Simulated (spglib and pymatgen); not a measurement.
**Cs$_{2}$KInCl$_{6}$: a form to analyse**

A powder of Cs$_{2}$KInCl$_{6}$ is cubic.

Simulated powder pattern, Cu Kα1, λ = 1.54056 Å (kinematic, ideal powder, no thermal factors, no anomalous dispersion; the 18 strongest lines at most, above 1 %, up to 2θ = 90°):

| 2θ (°) | I/Imax (%) |
|---|---|
| 13.74 | 19 |
| 22.52 | 100 |
| 26.48 | 4.8 |
| 27.68 | 33 |
| 32.06 | 66 |
| 39.54 | 44 |
| 42.05 | 6.1 |
| 45.98 | 43 |
| 51.78 | 23 |
| 54.52 | 11 |
| 57.16 | 14 |
| 62.22 | 25 |
| 67.06 | 6.3 |
| 71.73 | 11 |
| 76.28 | 17 |
| 80.74 | 6.6 |
| 85.14 | 13 |
| 89.52 | 14 |

### Question
Assign Miller indices and find the cell.

### Answer
Centring F, a = b = c = 11.1562 Å, α = β = γ = 90.00°. Lines: 13.74° (111), 22.52° (220), 26.48° (311), 27.68° (222), 32.06° (400), 39.54° (422), 42.05° (511)+(333), 45.98° (440), 51.78° (620), 54.52° (622), 57.16° (444), 62.22° (642), 67.06° (800), 71.73° (822)+(660), 76.28° (840), 80.74° (664), 85.14° (844), 89.52° (862)+(10 2 0). The structure behind the pattern has space group Fm-3m (No. 225); the lines alone need not fix it.

Coordinates from mp-1112759 of the Materials Project (computed, not measured). By spglib and pymatgen, symprec 0.01 Å.
